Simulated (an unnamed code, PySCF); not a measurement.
Gas-phase reaction (SMILES): [Br][Ge]([Br])([Br])[Br] + F (HF) -> [F][Ge]([Br])([Br])[Br] [tribromo(fluoro)germane] + Br (HBr); hydrogen fluoride cleaves one Ge-Br bond, a model of a ligand-exchange step.

Each molecule is optimised on its own at B3LYP-D3(BJ)/def2-TZVP (unnamed code). Correlated levels leave the core frozen unless marked. No spin-orbit coupling. Frozen are the shells of the preceding noble gas and the d and f shells that filled before the atom's block. Non-relativistic. Basis-set limits of correlation are two-point, X^-3; Hartree-Fock from the larger set. Thermal terms are rigid-rotor harmonic-oscillator values from B3LYP-D3(BJ) frequencies (unnamed code or PySCF) at 298.15 K and 1 atm. 1 Eh = 627.5095 kcal/mol.

```
species                   E, CCSD(T)/CBS(cc-pVTZ,cc-pVQZ) (unnamed code) (Eh)  E, r2SCAN-D4/def2-TZVPD (unnamed code + dftd4) (Eh)  H - E (Eh)
------------------------  ---------------------------------------------  ---------------------------------------------  ----------
[Br][Ge]([Br])([Br])[Br]                                   -12366.43504                                   -12373.74996     0.01301
F (HF)                                                       -100.39146                                     -100.44728     0.01259
[F][Ge]([Br])([Br])[Br]                                     -9893.53796                                    -9899.45094     0.01374
Br (HBr)                                                    -2573.28320                                    -2574.74145     0.00927
```

### Question
Work out ΔE and ΔH at 298.15 K at the first level, then ΔH at the second.

### Answer

1. ΔE = [(-9893.53796) + (-2573.28320)] - [(-12366.43504) + (-100.39146)] = 0.00534 Eh = 3.4 kcal/mol at CCSD(T)/CBS(cc-pVTZ,cc-pVQZ).
2. The terms H - E add up to -0.00259 Eh, so ΔH = (0.00534 + (-0.00259))×627.5095 = 1.7 kcal/mol.
3. At r2SCAN-D4/def2-TZVPD the same steps give ΔE = 3.0 and ΔH = 1.4 kcal/mol, a shift of -0.3 from the first level.
4. These values are not checked against measurement here, since the tables used lack a sound gas-phase enthalpy of formation for at least one species.
